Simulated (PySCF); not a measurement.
Gas-phase reaction: 3 H₃SiPH₂ + SiH → 3 P + 4 SiH₄

Energies from PySCF, thermal terms from the rigid-rotor harmonic-oscillator model, ideal gas at 1 bar. † marks an energy on the PBE0/def2-TZVP geometry and frequencies; other levels use their own. MP2 and CCSD(T) freeze the core. Open shells (unrestricted): SiH (multiplicity 2, electronic degeneracy 4), P (multiplicity 4); the rest are closed-shell singlets. Spin-orbit splitting is ignored; it lowers the true energy and changes the entropy of SiH. B3LYP is the form with VWN-RPA correlation. MP2 isn't extrapolated to the basis-set limit; its ΔH°(298 K) is 411.1 kJ in def2-SVP and 521.8 kJ in def2-TZVPP. CCSD(T) isn't extrapolated to the basis-set limit; its ΔH°(298 K) is 417.9 kJ in def2-SVP and 533.4 kJ in def2-TZVPP. The harmonic model lacks anharmonicity and excited electronic states, which grow with temperature; levels with a mode under 35 cm⁻¹ are left out. Internal rotation in H₃SiPH₂ is treated as a harmonic vibration of one conformer, which makes the entropy rough. Warning, large T1 diagnostic: SiH (CCSD(T)/def2-TZVPP†).

| level | ΔE electronic, kJ | ΔH°(298 K), kJ | ΔS°(298 K), J/K | ΔG°(1000 K), kJ |
|---|---|---|---|---|
| B3LYP/def2-TZVP† | 610 | 602 | 271 | 339 |
| CCSD(T)/def2-TZVPP† | 542 | 533 | 271 | 270 |
| M06-2X/def2-TZVP† | 648 | 640 | 271 | 377 |
| MP2/def2-SVP† | 419 | 411 | 271 | 148 |
| MP2/def2-TZVPP† | 530 | 522 | 271 | 258 |
| PBE/def2-SVP | 668 | 661 | 269 | 399 |
| PBE0/def2-QZVP† | 647 | 639 | 271 | 375 |
| PBE0/def2-TZVP | 646 | 638 | 271 | 375 |
| ωB97X-V/def2-TZVP† | 676 | 668 | 271 | 405 |
ΔH° is lowest at MP2/def2-SVP† and highest at ωB97X-V/def2-TZVP†. No reference value is set beside these.
